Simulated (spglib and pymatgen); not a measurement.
Space group P2/c (No. 13); a = 7.263 Å, b = 7.005 Å, c = 12.615 Å, α = γ = 90.00°, β = 94.63°

```csv
atom,site,symmetry,x,y,z
Eu,2f,2,0.5000,0.1554,0.7500
Al,4g,1,0.3192,0.2625,0.0778
Cl,4g,1,0.6025,0.1805,0.1118
Cl,4g,1,0.2540,0.6949,0.4105
Cl,4g,1,0.1644,0.0290,0.1366
Cl,4g,1,0.2581,0.5255,0.1543
```

### Question
Expand the sites to the full conventional cell.

### Answer
22 atoms, in fractional coordinates:

| atom | x | y | z |
|---|---|---|---|
| Eu | 0.5000 | 0.1554 | 0.7500 |
| Eu | 0.5000 | 0.8446 | 0.2500 |
| Al | 0.3192 | 0.2625 | 0.0778 |
| Al | 0.3192 | 0.7375 | 0.5778 |
| Al | 0.6808 | 0.2625 | 0.4222 |
| Al | 0.6808 | 0.7375 | 0.9222 |
| Cl | 0.3975 | 0.1805 | 0.3882 |
| Cl | 0.3975 | 0.8195 | 0.8882 |
| Cl | 0.6025 | 0.1805 | 0.1118 |
| Cl | 0.6025 | 0.8195 | 0.6118 |
| Cl | 0.2540 | 0.3051 | 0.9105 |
| Cl | 0.2540 | 0.6949 | 0.4105 |
| Cl | 0.7460 | 0.3051 | 0.5895 |
| Cl | 0.7460 | 0.6949 | 0.0895 |
| Cl | 0.1644 | 0.0290 | 0.1366 |
| Cl | 0.1644 | 0.9710 | 0.6366 |
| Cl | 0.8356 | 0.0290 | 0.3634 |
| Cl | 0.8356 | 0.9710 | 0.8634 |
| Cl | 0.2581 | 0.4745 | 0.6543 |
| Cl | 0.2581 | 0.5255 | 0.1543 |
| Cl | 0.7419 | 0.4745 | 0.8457 |
| Cl | 0.7419 | 0.5255 | 0.3457 |

Coordinates from mp-30022 of the Materials Project (computed, not measured). By spglib and pymatgen, symprec 0.01 Å.
